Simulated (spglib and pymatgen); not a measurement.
**K3As in P6₃/mmc**

Space group P6₃/mmc (No. 194); a = b = 5.7895 Å, c = 10.2426 Å, α = β = 90.00°, γ = 120.00°

| atom | site | symmetry | x | y | z |
|---|---|---|---|---|---|
| K | 4f | 3m. | 0.6667 | 0.3333 | 0.0807 |
| K | 2b | -6m2 | 0.0000 | 0.0000 | 0.2500 |
| As | 2c | -6m2 | 0.3333 | 0.6667 | 0.2500 |

Decompose the zone-centre vibrations into irreducible representations and say which are IR or Raman active.

Point group 6/mmm, 8 atoms in the primitive cell, 24 modes. Γ = A1g + 3B1g + E1g + 3E2g + 3A2u + B2u + 3E1u + E2u. Acoustic: A2u + E1u. IR active: 2A2u + 2E1u. Raman active: A1g + E1g + 3E2g. Silent: 3B1g + B2u + E2u. (Labels as in phonopy's character tables, standard setting.)

State what symmetry allows for the dielectric, piezoelectric and elastic tensors.


| Item | Value |
|---|---|
| Point group | 6/mmm |
| Centre of inversion | yes |
| Chiral (Sohncke) group | no |
| Spontaneous polarisation | forbidden |
| Dielectric tensor | 2 independent; non-zero ε11, ε22, ε33 |
| Piezoelectric tensor | all zero |
| Elastic tensor | 5 independent; non-zero C11, C12, C13, C22, C23, C33, C44, C55, C66 |

(Cartesian frame: a along x, b in the xy plane; Voigt indices.)

Coordinates from mp-14018 of the Materials Project (computed, not measured). Analysis: spglib and pymatgen, 0.01 Å.
